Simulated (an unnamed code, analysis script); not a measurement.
# NaNiO2: E(q) by the generalised Bloch theorem

Wanted: E(q) and the moments of NaNiO2 along a path through the zone.

Main program and level: unnamed code; PBEsol with U = 6 eV on Ni d (ortho-atomic projectors), PAW set soft_1 (files made for PBE).

The experiments to compare with:

For NaNiO2, monoclinic Jahn-Teller distorted layered structure (30 g polycrystalline, solid-state synthesis in O2), “Ordering and Spin Waves in NaNiO2 : A Stacked Quantum Ferromagnet” (2004, arxiv:cond-mat/0409727) gives, by neutron diffraction: moment (ordered moment per Ni, approximate) about 1 μB [only stated as consistent with modelling of very weak magnetic Bragg peaks; no refined …].

Most raw output is cut from this account.

### Step 1. Starting point

The structure is monoclinic, space group C2/m (No. 12). Conventional cell: a = 5.330 Å, b = 2.860 Å, c = 5.590 Å, α = 90.00°, β = 110.50°, γ = 90.00°. Nearest to Na lie 6 O at 2.29 to 2.34 Å. Nearest to Ni lie 6 O at 1.95 to 2.17 Å. Nearest to O lie 3 Ni at 1.95 to 2.17 Å and 3 Na at 2.29 to 2.34 Å. Farther neighbours and most contacts between anions are not listed.

### Step 2. Two spin channels first

First a free collinear run, to see which state the typed moments lead to.

input.yaml reads:

```yaml
crystal:
  lattice:
    - [2.665, -1.43, 0.0]
    - [2.665, 1.43, 0.0]
    - [-1.9576592612, 0.0, 5.2359975379]
  atoms:
    - { symbol: Na, position: [0.5, 0.5, 0.5] }
    - { symbol: Ni, position: [0.0, 0.0, 0.0], spin: 2.0 }
    - { symbol: O, position: [0.278, 0.278, 0.795] }
    - { symbol: O, position: [0.722, 0.722, 0.205] }
magnetization:
  spin_polarized: true
kpoints:
  mp_grid: { grid: [8, 8, 4] }
hamiltonian:
  xc: pbesol
  hubbard:
    projectors: ortho-atomic
    sites: [{ species: Ni, l: d, u_eff: 6.0 }]
  pseudopotentials: { kind: paw, paw: { folder: soft_1 }, xc_functional: pbe }
scf:
  occupations: { method: fermi_dirac, width: 0.05 }
  max_iter: 120
  convergence: { dr2_threshold: 1.0e-08 }
output:
  write_density: true
  write_potential: true
  elf: true
  volumetric_format: npy
```

Run with:

```bash
> dft run input.yaml --threads 2 --pin off --max-ram 5632MiB --backend cpu --events-out ev --progress --plain --runs-dir out
```

Elapsed: 13 s, on 2 threads of Arm Neoverse V1, shared host; peak memory 0.68 GiB; 26 s of CPU time.

Spin moment in the atom's sphere by atom:

```tsv
atom	spin moment in the atom's sphere (μB)
Na1	0.00
Ni2	1.13
O3	-0.08
O4	-0.08
```

Tables count atoms from 1; parts of the log count from 0.

The run ends ferromagnetic, with a net moment of 1 μB a cell. With one Ni atom carrying the moment, parallel order of its images is forced by the cell, not found.

Spin density in the ac plane of the conventional cell at fractional y = 0.000, with atoms of Na and Ni and O within 0.2 Å of it.

Ten even steps from '0' (-0.1 e/Å³) to '9' (3.7 e/Å³), each cell a mean:
```
620000000000004
100000000000000
000000000000000
000000000000000
000000000000000
000000000000000
000000000000000
000000000000000
000000000000000
000000000000000
000000000000000
000000000000000
000000000000000
210000000000002
920000000000017
```
Columns run along a (5.3 Å), rows up along c (5.6 Å), edges of the conventional cell, whose origin can differ from the input's. Atoms in or near the plane, at fractional coordinates: Na at (0.50, 0.50), Ni at (0.00, 0.00), O at (0.28, 0.80), O at (0.72, 0.20).

Valence density in the ac plane of the conventional cell at fractional y = 0.000, with atoms of Na and Ni and O within 0.2 Å of it. It is the smooth field of the valence electrons, not physical close to the nuclei.

Ten steps, logarithmic in the rise over the least value, from '_' (0 e/Å³) to '@' (47 e/Å³), each cell a mean:
```
%%++..........__________..++%%
==....--====::..________..--++
....::++**++::____________....
__..--++++==..________________
__..::----::__________________
____......____::--..__________
____________==####--__________
__________..**%%##--__________
__________..++**==____________
____________....____..::::..__
__________________::====--..__
________________..--++**==..__
::::..__________..--++++--....
##**::__________..::--::....++
@@##--____________....__..==%%
```
Columns run along a (5.3 Å), rows up along c (5.6 Å), edges of the conventional cell, whose origin can differ from the input's. Atoms in or near the plane, at fractional coordinates: Na at (0.50, 0.50), Ni at (0.00, 0.00), O at (0.28, 0.80), O at (0.72, 0.20).

ELF in the ac plane of the conventional cell at fractional y = 0.000, with atoms of Na and Ni and O within 0.2 Å of it. It is the smooth field of the valence electrons, not physical close to the nuclei.

Ten even steps from '0' (0.02) to '9' (0.93), each cell a mean:
```
831366410000148
314777730000124
137756730000011
158768620000000
268897300000000
147862134300000
013311445510000
000003534400100
000003554125531
000001221278863
000000002788873
110000015865872
221000016767841
642100014777413
962111112342128
```
Columns run along a (5.3 Å), rows up along c (5.6 Å), edges of the conventional cell, whose origin can differ from the input's. Atoms in or near the plane, at fractional coordinates: Na at (0.50, 0.50), Ni at (0.00, 0.00), O at (0.28, 0.80), O at (0.72, 0.20).

### Step 3. Mesh refined

Levels at the Fermi energy are partly filled, so moments and energy differences can hang on the k-mesh, and the state is solved again on a denser one.

input.yaml, the sections that differ from step 2:

```yaml
crystal:
  lattice:
    - [2.665, -1.43, 0.0]
    - [2.665, 1.43, 0.0]
    - [-1.9576592612, 0.0, 5.2359975379]
  atoms:
    - { symbol: Na, position: [0.5, 0.5, 0.5] }
    - { symbol: Ni, position: [0.0, 0.0, 0.0], spin: 1.13 }
    - { symbol: O, position: [0.278, 0.278, 0.795] }
    - { symbol: O, position: [0.722, 0.722, 0.205] }
kpoints:
  mp_grid: { grid: [15, 15, 8] }
basis:
  ecutwfc: 420.0
checkpoint:
  read: start
  write: ck
  compress: false
  write_wavefunctions: false
  write_every: 100000
# magnetization, hamiltonian, scf: as in step 2
# output: removed
```

Run with:

```bash
> dft run input.yaml --threads 4 --pin off --max-ram 11264MiB --backend cpu --events-out ev --progress --plain --runs-dir out
```

It took 28 s on 4 threads; peak memory 3 GiB.

Spin moment in the atom's sphere by atom:

```tsv
atom	spin moment in the atom's sphere (μB)
Na1	0.00
Ni2	1.13
O3	-0.08
O4	-0.08
```

The run ends ferromagnetic, with a net moment of 1 μB a cell, against 1 μB on the first mesh.

Each spiral starts from these moments, tilted 90° from the rotation axis z (a flat spiral), and is free to relax. Spin–orbit coupling is switched off, so the energy does not depend on how the axis lies in the crystal. The folder named start holds the saved collinear state, from which each run begins.

The runs on spinors take the mesh 12×12×8.

### Step 4. q = (0, 0, 0)

The reference is the same input at q = 0, so that basis and exchange-correlation form match those at other q. Every q is chosen so that q/2 is a mesh vector: every spiral then samples the k-points of q = 0, and much mesh noise cancels.

input.yaml, the sections that differ from step 3:

```yaml
crystal:
  lattice:
    - [2.665, -1.43, 0.0]
    - [2.665, 1.43, 0.0]
    - [-1.9576592612, 0.0, 5.2359975379]
  atoms:
    - { symbol: Na, position: [0.5, 0.5, 0.5] }
    - { symbol: Ni, position: [0.0, 0.0, 0.0], spin: 1.13, spin_axis: [1.0, 0.0, 0.0] }
    - { symbol: O, position: [0.278, 0.278, 0.795] }
    - { symbol: O, position: [0.722, 0.722, 0.205] }
kpoints:
  mp_grid: { grid: [12, 12, 8] }
magnetization:
  noncollinear: true
  spin_spiral: { q: [0.0, 0.0, 0.0] }
checkpoint:
  read: start
# hamiltonian, scf, basis: as in step 3
```

Run with:

```bash
> dft run input.yaml --threads 2 --pin off --max-ram 5632MiB --backend cpu --events-out ev --progress --plain --runs-dir out
```

Run time: 3.9 min. Hardware: 2 threads; peak memory 4.3 GiB.

The largest moment is 1.13 μB, against 1.13 μB in the collinear run.

### Step 5. q = (-0.667, -0.333, 0)

Only q changes. The cell stays that of the crystal, since the generalised Bloch theorem carries the rotation from cell to cell.

input.yaml, as its differences from that of step 4:

```diff
@@ -26,3 +26,3 @@
   noncollinear: true
-  spin_spiral: { q: [0.0, 0.0, 0.0] }
+  spin_spiral: { q: [-0.66666667, -0.33333333, 0.0] }
 checkpoint:
```

Wall time 11 min (2 threads); peak memory 4.7 GiB.

The energy of the cell lies 11.7 meV above that at q = 0, and the largest moment is 1.09 μB against 1.13 μB.

### Step 6. q = (-0.5, -0.5, 0)

input.yaml, as its differences from that of step 5:

```diff
@@ -26,3 +26,3 @@
   noncollinear: true
-  spin_spiral: { q: [-0.66666667, -0.33333333, 0.0] }
+  spin_spiral: { q: [-0.5, -0.5, 0.0] }
 checkpoint:
```

Elapsed: 13 min, on 2 threads; peak memory 4.7 GiB; 26 min of CPU time.

The energy of the cell lies 1.37 meV below that at q = 0, and the largest moment is 1.13 μB against 1.13 μB.

### Step 7. q = (-0.333, 0.333, 0)

input.yaml, as its differences from that of step 6:

```diff
@@ -26,3 +26,3 @@
   noncollinear: true
-  spin_spiral: { q: [-0.5, -0.5, 0.0] }
+  spin_spiral: { q: [-0.33333333, 0.33333333, 0.0] }
 checkpoint:
```

Run time: 9.8 min. Hardware: 2 threads; peak memory 4.7 GiB; 20 min of CPU time.

The energy of the cell lies 11.7 meV above that at q = 0, and the largest moment is 1.09 μB against 1.13 μB.

### Step 8. q = (0, 0, 0.5)

input.yaml, as its differences from that of step 7:

```diff
@@ -26,3 +26,3 @@
   noncollinear: true
-  spin_spiral: { q: [-0.33333333, 0.33333333, 0.0] }
+  spin_spiral: { q: [0.0, 0.0, 0.5] }
 checkpoint:
```

The job ended after 7.5 min (2 threads; peak memory 4.5 GiB).

The energy of the cell lies 2.91 meV above that at q = 0, and the largest moment is 1.12 μB against 1.13 μB.

The other 5 runs of this kind were made alike; their results stand in the table below.

### Step 9. E(q)

```tsv
q (reciprocal lattice)	path length (1/Å)	E(q) − E(0) (meV a magnetic atom)	|m| Ni no. 2 (μB)
(0, 0, 0)	0.000	0.00	1.13
(-0.167, 0.167, 0)	0.732	15.14	1.08
(-0.333, 0.333, 0)	1.465	11.70	1.09
(-0.5, 0.167, 0)	1.884	10.33	1.09
(-0.5, -0.167, 0)	2.728	10.33	1.09
(-0.667, -0.333, 0)	3.148	11.70	1.09
(-0.5, -0.5, 0)	3.880	-1.37	1.13
(-0.333, -0.333, 0)	4.299	4.37	1.11
(-0.167, -0.167, 0)	4.719	6.31	1.11
(0, 0, 0)	5.138	0.00	1.13
(0, 0, 0.5)	5.738	2.91	1.12
```

### Step 10. What came out

| Property | Result |
| --- | --- |
| lowest point of the path | q = (-0.5, -0.5, 0), -1.37 meV a magnetic atom from q = 0 |
| highest point | 15.1 meV a magnetic atom |

What this shows: The lowest point, q = (-0.5, -0.5, 0), gains only 1.4 meV a magnetic atom, so little that mesh and basis steps could decide it. The moments change by at most 5 % from their size at q = 0, so they are nearly rigid. Computed site moments are spin alone, inside a sphere; measured ones hold the orbital part and are lowered by fluctuations. Where the measured value is a saturation moment an atom, the cell's net moment is the closer match: 1 μB a magnetic atom. No spin model is given, since the independent points are too few for the number of shells that the script fitted. The 10 spiral runs took 1.7 h of wall time, added up. The state has partly filled levels, and there a U can create or enlarge moments. The mesh is modest for this system and can leave errors of some meV.

Calculation against experiment:

| quantity | measured | PBEsol with U = 6 eV on Ni d (ortho-atomic projectors), PAW set soft_1 (files made for PBE) |
| --- | --- | --- |
| moment (Ni) (μB) | 1 | 1.13 (+13.2 %) |

Measured values from arxiv:cond-mat/0409727 (2004).

**Verdict.** The moment is off by +13.2 %. No cell relaxation is part of this session.

[Logs and program files are shortened in this print: banners, set-up blocks, solver, clock and traceback lines can be left out without a mark of their own.]

[Logs are printed without paths, hosts, clocks, repeated set-up lines and the standing remarks that a program may print on its own settings, such as how far it seeks lower states.]

[Hosts, paths, dates, database ids (printed as entryN), source tags and the programs' standing remarks are cut or masked in the printed files.]
